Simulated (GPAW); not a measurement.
## MnGePd: parallel, opposed and spinless runs

Aim: find out whether MnGePd carries moments, and which collinear order costs least.

Program: GPAW 26.7.0. Level of theory: PBE; plane waves with GPAW's PAW setups, scalar-relativistic. Results are calculated unless marked as measured.

This is a report of a sequence of runs, with most program output left out.

## 1. The starting structure

It takes space group P-62m (No. 189, hexagonal). The conventional cell has a = 6.639 Å, b = 6.639 Å, c = 3.577 Å, α = 90.00°, β = 90.00°, γ = 120.00°. Nearest to Mn lie 5 Ge at 2.69 to 2.71 Å and 6 Pd at 2.84 to 2.97 Å. Ge has 3 Pd at 2.50 Å and 6 Mn at 2.69 Å nearest. Nearest to Ge lie 6 Pd at 2.48 Å and 3 Mn at 2.71 Å. Nearest to Pd lie 4 Ge at 2.48 to 2.50 Å and 6 Mn at 2.84 to 2.97 Å and 2 Pd at 2.98 Å. Farther neighbours are not listed.

## 2. Run 1 (ferro +++)

The parallel start comes first: it fits the smallest cell, keeps the most symmetry and shows whether parallel moments form.

Input file order1.py:

```python
import json
import numpy as np
from ase import Atoms
from ase.parallel import paropen, parprint
from gpaw import GPAW

atoms = Atoms(['Mn', 'Mn', 'Mn', 'Ge', 'Ge', 'Ge', 'Pd', 'Pd', 'Pd'],
    cell=[[6.639, 0.0, 0.0],
         [-3.3195, 5.74954266, 0.0],
         [0.0, 0.0, 3.577]],
    scaled_positions=[[0.59145, 0.0, 0.5],
         [0.40855, 0.40855, 0.5],
         [0.0, 0.59145, 0.5],
         [0.33333333, 0.66666667, 0.0],
         [0.66666667, 0.33333333, 0.0],
         [0.0, 0.0, 0.5],
         [0.25895, 0.0, 0.0],
         [0.74105, 0.74105, 0.0],
         [0.0, 0.25895, 0.0]],
    pbc=True,
    magmoms=[3.5, 3.5, 3.5, 0.0, 0.0, 0.0, 0.0, 0.0, 0.0])
atoms.calc = GPAW(mode={'name': 'pw', 'ecut': 550},
    xc='PBE',
    kpts={'size': (8, 8, 8), 'gamma': True},
    occupations={'name': 'fermi-dirac', 'width': 0.05},
    convergence={'density': 1e-05, 'energy': 1e-05},
    maxiter=200,
    symmetry={'tolerance': 1e-4},
    txt='order1.txt')
e = atoms.get_potential_energy(force_consistent=True)
res = {'free_energy': e, 'energy_sigma0': atoms.get_potential_energy(), 'fermi_energy': atoms.calc.get_fermi_level()}
res['moments'] = atoms.get_magnetic_moments().tolist()
res['total'] = atoms.get_magnetic_moment()
parprint('site moments (muB):', np.round(res['moments'], 3))
parprint(f"total moment: {res['total']:.3f} muB")
parprint(f'free energy: {e:.6f} eV')
atoms.calc.write('order1.gpw')
with paropen('results.json', 'w') as f:
    json.dump(res, f)
```

Launch:

```sh
OMP_NUM_THREADS=1 mpirun -n 4 gpaw python order1.py > order1.log
```

Run time: 2.8 min. Hardware: 4 MPI ranks of Intel Xeon Platinum 8375C at 2.90GHz (Ice Lake), shared host; peak memory 1.5 GiB.

Spin moment in the augmentation sphere by atom:

```
atom  spin moment in the augmentation sphere (μB)
 Mn1                                         3.34
 Mn2                                         3.34
 Mn3                                         3.34
 Ge4                                        -0.09
 Ge5                                        -0.09
 Ge6                                        -0.06
 Pd7                                        -0.04
 Pd8                                        -0.04
 Pd9                                        -0.04
```

Read from the output:

- magnetization: 9.785 μB
- final state: ferromagnetic

After 17 cycles the largest moment stands at 3.34 μB.

## 3. Run 2 (ferri ++-)

Reversing part of the moments tests the sign of the couplings between them.

order2.py is the script of step 2 with these lines changed:

```diff
@@ -20,3 +20,3 @@
     pbc=True,
-    magmoms=[3.5, 3.5, 3.5, 0.0, 0.0, 0.0, 0.0, 0.0, 0.0])
+    magmoms=[3.5, 3.5, -3.5, 0.0, 0.0, 0.0, 0.0, 0.0, 0.0])
 atoms.calc = GPAW(mode={'name': 'pw', 'ecut': 550},
@@ -28,3 +28,3 @@
     symmetry={'tolerance': 1e-4},
-    txt='order1.txt')
+    txt='order2.txt')
 e = atoms.get_potential_energy(force_consistent=True)
@@ -36,3 +36,3 @@
 parprint(f'free energy: {e:.6f} eV')
-atoms.calc.write('order1.gpw')
+atoms.calc.write('order2.gpw')
 with paropen('results.json', 'w') as f:
```

Launch:

```sh
OMP_NUM_THREADS=1 mpirun -n 4 gpaw python order2.py > order2.log
```

The job ended after 5.7 min (4 MPI ranks; peak memory 2 GiB; 23 min of CPU time).

Spin moment in the augmentation sphere by atom:

```
atom  spin moment in the augmentation sphere (μB)
 Mn1                                         3.28
 Mn2                                         3.28
 Mn3                                        -3.48
 Ge4                                        -0.04
 Ge5                                        -0.04
 Ge6                                        -0.03
 Pd7                                        -0.04
 Pd8                                        -0.04
 Pd9                                         0.00
```

Numbers from this step:

| Item | Value |
| --- | --- |
| magnetization | 2.877 μB |
| final state | ferrimagnetic |

It lies 170 meV a seeded atom over the first start, and its largest moment is 3.48 μB against 3.34 μB.

## 4. Order 3, typed as no spin polarisation

This run holds no moments, which gives a state to set the others against.

nospin.py is the script of step 3 with these lines changed:

```diff
@@ -19,4 +19,3 @@
          [0.0, 0.25895, 0.0]],
-    pbc=True,
-    magmoms=[3.5, 3.5, -3.5, 0.0, 0.0, 0.0, 0.0, 0.0, 0.0])
+    pbc=True)
 atoms.calc = GPAW(mode={'name': 'pw', 'ecut': 550},
@@ -28,11 +27,7 @@
     symmetry={'tolerance': 1e-4},
-    txt='order2.txt')
+    txt='nospin.txt')
 e = atoms.get_potential_energy(force_consistent=True)
 res = {'free_energy': e, 'energy_sigma0': atoms.get_potential_energy(), 'fermi_energy': atoms.calc.get_fermi_level()}
-res['moments'] = atoms.get_magnetic_moments().tolist()
-res['total'] = atoms.get_magnetic_moment()
-parprint('site moments (muB):', np.round(res['moments'], 3))
-parprint(f"total moment: {res['total']:.3f} muB")
 parprint(f'free energy: {e:.6f} eV')
-atoms.calc.write('order2.gpw')
+atoms.calc.write('nospin.gpw')
 with paropen('results.json', 'w') as f:
```

Launch:

```sh
OMP_NUM_THREADS=1 mpirun -n 4 gpaw python nospin.py > nospin.log
```

The job ended after 82 s (4 MPI ranks; peak memory 1.2 GiB; 5.4 min of CPU time).

This step gave:

```yaml
final_state: non-magnetic (no spin polarisation)
```

It lies 1217 meV a seeded atom over the first start.

## 5. The states side by side

These are free energies at a smearing of 0.05 eV, so its entropy term is in the differences. They are divided by the number of seeded atoms, so that cells of unlike size compare.

Orders:

```
               start    final state  typed order kept  energy over the lowest (meV a seeded atom)  largest site moment (μB)  net moment (μB a primitive cell)  mesh matched  CPU time (s)
           ferro +++  ferromagnetic               yes                                           0                     3.335                             9.785           yes         659.2
           ferri ++-  ferrimagnetic               yes                                       169.8                     3.482                             2.877           yes          1361
no spin polarisation   non-magnetic                 -                                        1217                         0                                 0           yes         326.9
```

## 6. What came out

```yaml
lowest_state_found: ferromagnetic (typed ferro +++)
largest_site_moment: 3.34 μB
next_state: ferrimagnetic, 170 meV a seeded atom higher
energy_gained_by_spin_polarisation: 1217 meV a seeded atom
```

**Reading.** The lowest state found is ferromagnetic, reached from the start ferro +++, with moments up to 3.34 μB. The next state costs 170 meV a seeded atom. Forming the largest moments gains far more than ordering them, so they should outlast the ordering temperature. Only 3 starts are shown; other collinear patterns, canted and longer-period orders are not.

[Logs and program files are shortened in this print: banners, set-up blocks, solver, clock and traceback lines can be left out without a mark of their own.]

[Logs are printed without paths, hosts, clocks, repeated set-up lines and the standing remarks that a program may print on its own settings, such as how far it seeks lower states.]

[Hosts, paths, dates, database ids (printed as entryN), source tags and the programs' standing remarks are cut or masked in the printed files.]

[Where a cell is said to come from a database of computed structures, the database is the Materials Project.]
